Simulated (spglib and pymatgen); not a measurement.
## DyAgSb2 in P4/nmm

Space group P4/nmm, origin choice 1 (No. 129); a = b = 4.289 Å, c = 10.631 Å, α = β = γ = 90.00°

```
atom  site  symmetry       x       y       z
----  ----  --------  ------  ------  ------
Dy      2c       4mm  0.5000  0.0000  0.2678
Ag      2a      -4m2  0.0000  0.0000  0.0000
Sb      2b      -4m2  0.5000  0.5000  0.5000
Sb      2c       4mm  0.0000  0.5000  0.1812
```

### Question
List all atoms of the conventional cell.

### Answer
8 atoms, in fractional coordinates:

```csv
atom,x,y,z
Dy,0.0000,0.5000,0.7322
Dy,0.5000,0.0000,0.2678
Ag,0.0000,0.0000,0.0000
Ag,0.5000,0.5000,0.0000
Sb,0.0000,0.0000,0.5000
Sb,0.5000,0.5000,0.5000
Sb,0.0000,0.5000,0.1812
Sb,0.5000,0.0000,0.8188
```

Coordinates from mp-10965 of the Materials Project (computed, not measured). Worked out with spglib and pymatgen to 0.01 Å.
